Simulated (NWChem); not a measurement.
```
                  SMILES         formula       geometry optimised at
-  ---------------------  --------------  --------------------------
A              ClC(OC)=C         C3H5ClO  B3LYP/6-31G* (spherical d)
B        C[C@H]1C=C(F)O1          C4H5FO               PBE0/def2-SVP
C  O=[CH][GeH]([Cl])[Cl]       CH2Cl2GeO         PBE-D3(BJ)/def2-SVP
D       [SiH3][Si][SiH3]  Si3H6, singlet               PBE0/def2-SVP
```

Q: Rank by dipole moment, lowest first, as NWChem gives it at B97-2/def2-SVP. Flexible species stand in one conformer each, which need not be the lowest.

A: D (0.06 D), C (0.33 D), A (1.64 D), B (2.08 D)
